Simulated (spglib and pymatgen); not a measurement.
**Cs2MoSe4 in Pnma**

Space group Pnma (No. 62); a = 10.5246 Å, b = 7.5453 Å, c = 13.2925 Å, α = β = γ = 90.00°

| atom | site | symmetry | x | y | z |
|---|---|---|---|---|---|
| Cs | 4c | .m. | 0.0428 | 0.2500 | 0.8377 |
| Cs | 4c | .m. | 0.3382 | 0.2500 | 0.1079 |
| Mo | 4c | .m. | 0.2471 | 0.2500 | 0.4240 |
| Se | 4c | .m. | 0.2134 | 0.2500 | 0.5960 |
| Se | 4c | .m. | 0.4636 | 0.2500 | 0.3891 |
| Se | 8d | 1 | 0.1535 | 0.0013 | 0.3549 |

The cell is strained by +3 % along [001]; perpendicular directions and fractional coordinates are kept.

### Question
Which space group has the crystal after this change?

### Answer
Orthorhombic, point group mmm (order 8, from 8), Pearson symbol oP28. (No energy is implied.) Sites in one of the equivalent settings:

Space group Pnma (No. 62); a = 10.525 Å, b = 7.545 Å, c = 13.691 Å, α = 90.00°, β = 90.00°, γ = 90.00°

| atom | site | symmetry | x | y | z |
|---|---|---|---|---|---|
| Cs | 4c | .m. | 0.0428 | 0.2500 | 0.8377 |
| Cs | 4c | .m. | 0.3382 | 0.2500 | 0.1079 |
| Mo | 4c | .m. | 0.2471 | 0.2500 | 0.4240 |
| Se | 4c | .m. | 0.2134 | 0.2500 | 0.5960 |
| Se | 4c | .m. | 0.4637 | 0.2500 | 0.3891 |
| Se | 8d | 1 | 0.1535 | 0.0013 | 0.3549 |

Coordinates from mp-866654 of the Materials Project (computed, not measured). Analysis: spglib and pymatgen, 0.01 Å.
